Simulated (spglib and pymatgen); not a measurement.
```
CELL_PARAMETERS angstrom
      8.50855     0.00000     0.00000
      0.00000     2.66381     4.63359
      0.00000    -2.66381     4.63359
ATOMIC_POSITIONS crystal
  Tm 0.18488 0.66671 0.66671
  Tm 0.81512 0.66671 0.66671
  Tm 0.30191 0.33647 0.33647
  Tm 0.69809 0.33647 0.33647
  Al 0.00000 0.16467 0.16467
  Al 0.50000 0.32749 0.83671
  Al 0.50000 0.83671 0.32749
  Al 0.50000 0.83550 0.83550
  Fe 0.23943 0.99423 0.99423
  Fe 0.76057 0.99423 0.99423
  Fe 0.00000 0.67182 0.16898
  Fe 0.00000 0.16898 0.67182
```

Give it as an XYZ file.


```xyz
12
Lattice="8.5085 0.0000 0.0000 0.0000 2.6638 4.6336 0.0000 -2.6638 4.6336" Properties=species:S:1:pos:R:3 pbc="T T T"
Tm     1.5731     0.0000     6.1785
Tm     6.9355     0.0000     6.1785
Tm     2.5688     0.0000     3.1181
Tm     5.9397     0.0000     3.1181
Al     0.0000     0.0000     1.5260
Al     4.2543    -1.3565     5.3944
Al     4.2543     1.3565     5.3944
Al     4.2543     0.0000     7.7427
Fe     2.0372     0.0000     9.2137
Fe     6.4713     0.0000     9.2137
Fe     0.0000     1.3395     3.8959
Fe     0.0000    -1.3395     3.8959
```

Structure: Materials Project mp-1216664, relaxed with DFT. By spglib and pymatgen, symprec 0.01 Å.
